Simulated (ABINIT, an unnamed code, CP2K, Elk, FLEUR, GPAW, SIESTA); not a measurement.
**One structure in several programs: ZnTe (F-43m, 2 atoms in the cell)**

Self-consistent single point.

```yaml
crystal:
  lattice:
    - [0.00000, 3.03575, 3.03575]
    - [3.03575, 0.00000, 3.03575]
    - [3.03575, 3.03575, 0.00000]
  atoms:
    - { symbol: Zn, position: [0.50000, 0.50000, 0.50000] }
    - { symbol: Te, position: [0.25000, 0.25000, 0.25000] }
```

Shared settings, as the unnamed code writes them: kpoints.mp_grid.grid = 6 6 6; scf.occupations.method = fixed. Potentials and cutoffs stand in the table.

```json
[
 {"code": "GPAW", "model": "LDA (Perdew-Wang 92), GPAW PAW datasets LDA (gpaw-data 1.0.1)", "pressure (GPa)": "-2.30", "gap on the mesh (eV)": "1.101", "cutoff": "800 eV"},
 {"code": "unnamed code", "model": "LDA (PW92), PAW files made with PBE", "pressure (GPa)": "-1.95", "gap on the mesh (eV)": "1.081", "cutoff": "default"},
 {"code": "ABINIT", "model": "LDA (PW92), PAW (JTH v2.0 LDA PAW)", "pressure (GPa)": "-1.81", "gap on the mesh (eV)": "1.111", "cutoff": "30 Ha"},
 {"code": "Elk", "model": "LDA (PW92), all-electron FP-LAPW, Elk's shipped species files, APW+lo basis with extra local orbitals", "pressure (GPa)": "–", "gap on the mesh (eV)": "1.079", "cutoff": "rgkmax 7.5"},
 {"code": "FLEUR", "model": "LDA (Perdew-Zunger), all-electron FLAPW (FLEUR), scalar-relativistic valence", "pressure (GPa)": "–", "gap on the mesh (eV)": "1.090", "cutoff": "Kmax 4.4 1/bohr"},
 {"code": "SIESTA", "model": "LDA PW92, numerical atomic orbitals TZP, PseudoDojo LDA standard norm-conserving potentials (rewritten from UPF to PSML)", "pressure (GPa)": "-3.16", "gap on the mesh (eV)": "1.375", "cutoff": "grid 350 Ry"},
 {"code": "CP2K", "model": "LDA (Pade form), GPW, DZVP-MOLOPT-SR-GTH basis, GTH-PADE potentials (GTH_POTENTIALS)", "pressure (GPa)": "-1.17", "gap on the mesh (eV)": "1.253", "cutoff": "grid 600 Ry"}
]
```

A dash marks a value that a program does not give, or that is left out as unsure.

Gaps are read on the mesh.

On the unnamed code's run: spin-orbit coupling is off.

The spread over the programs that give each value: pressure within 1.99 GPa; gap on the mesh within 0.296 eV.

SIESTA and CP2K use small atom-centred bases, whose incompleteness enters pressures, forces and empty levels differently from a plane-wave cutoff. Elk and FLEUR treat all electrons, but the usual bases taken here (sphere radii, linearisation, local orbitals, empty states) were not tested for convergence, so the values are no reference for the others. The unnamed code's pressure is given at a fixed set of plane waves, as the other plane-wave codes print theirs; with its correction for the finite basis it is -1.90 GPa. In the pressure, SIESTA (by 1.21) lies more than 1 GPa from the median of the plane-wave programs. In the gap, SIESTA (by 0.274) and CP2K (by 0.153) lie more than 0.12 eV from the median of the plane-wave programs.

The starting cell comes from a database of computed structures (which also holds hypothetical and non-ambient phases and stackings), without a prior relaxation at this level. Its lattice was rescaled by a random factor within 2.5 % of one.

Keys are those of the unnamed code.
